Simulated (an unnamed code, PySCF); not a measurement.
CH7FN2Si2, SMILES N[Si@H]1NC[Si@H]1F. Atoms are numbered in the order given.

```xyz
13

N      1.7442    -1.7580    -0.2137
Si     0.1754    -1.1128    -0.5173
N     -0.8563    -0.9792     0.8862
C     -1.3148     0.4027     1.1145
Si    -0.4177     1.1605    -0.4014
F      0.7372     2.2452     0.0289
H      2.2086    -2.3658    -0.8796
H      2.3947    -1.3292     0.4362
H     -0.3171    -1.9484    -1.6565
H     -1.1707    -1.7027     1.5280
H     -0.9709     0.8269     2.0775
H     -2.4153     0.5153     1.0750
H     -1.2982     1.8743    -1.3731
```
Charge 0, spin multiplicity 1.

Coordinates come from a B3LYP-D3(BJ)/def2-SVP optimisation. The structure was generated by enumeration; whether it is a known compound was not checked. Other conformers were not sampled.

Vertical ionisation energy (IE) and electron affinity (EA) in eV. Rows of orbital energies are one-electron estimates. Where ΔSCF, EOM or ADC give a negative EA the extra electron is unbound and the value depends on the basis.

| level | IE | EA |
|---|---|---|
| −ε(HOMO), −ε(LUMO), CAM-B3LYP/def2-TZVP (PySCF) | 8.10 | -0.74 |
| −ε(HOMO), −ε(LUMO), PBE/def2-TZVP (PySCF) | 5.49 | 1.15 |
| ΔSCF, CAM-B3LYP/def2-SVPD (unnamed code), final states of multiplicity 2 and 2 | 8.85 | -1.22 |
| ΔSCF, PBE/def2-SVPD (unnamed code), final states of multiplicity 2 and 2 | 8.29 | -0.89 |

What vertical singlet–triplet gap does ΔSCF give with CAM-B3LYP/def2-SVPD (unnamed code) and with PBE/def2-SVPD (unnamed code)? (An estimate is asked for; the answer gives what the named calculation found.)

4.93 and 4.20 eV (triplet above singlet where positive).
